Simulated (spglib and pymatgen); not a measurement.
Space group Cmcm (No. 63); a = 5.947 Å, b = 9.527 Å, c = 7.154 Å, α = 90.00°, β = 90.00°, γ = 90.00°

```tsv
atom	site	symmetry	x	y	z
Ca	4a	2/m..	0.0000	0.0000	0.0000
Ag	4c	m2m	0.0000	0.3118	0.2500
As	4c	m2m	0.0000	0.6515	0.2500
O	8f	m..	0.0000	0.2417	0.5577
O	8g	..m	0.2662	0.0412	0.2500
```

The cell is strained by -2 % along [010]; perpendicular directions and fractional coordinates are kept.

**Question.** What space group results, and how do the sites split?

**Answer.** Orthorhombic, point group mmm (order 8, from 8), Pearson symbol oS28. (No energy is implied.) Sites in one of the equivalent settings:

Space group Cmcm (No. 63); a = 5.9466 Å, b = 9.3366 Å, c = 7.1542 Å, α = β = γ = 90.00°

```csv
atom,site,symmetry,x,y,z
Ca,4a,2/m..,0.0000,0.0000,0.0000
Ag,4c,m2m,0.0000,0.3118,0.2500
As,4c,m2m,0.0000,0.6515,0.2500
O,8f,m..,0.0000,0.2417,0.5577
O,8g,..m,0.2662,0.0412,0.2500
```

The structure is the DFT-relaxed one (GGA, GGA+U or r2SCAN) of Materials Project entry mp-1213950. Analysis: spglib and pymatgen, 0.01 Å.
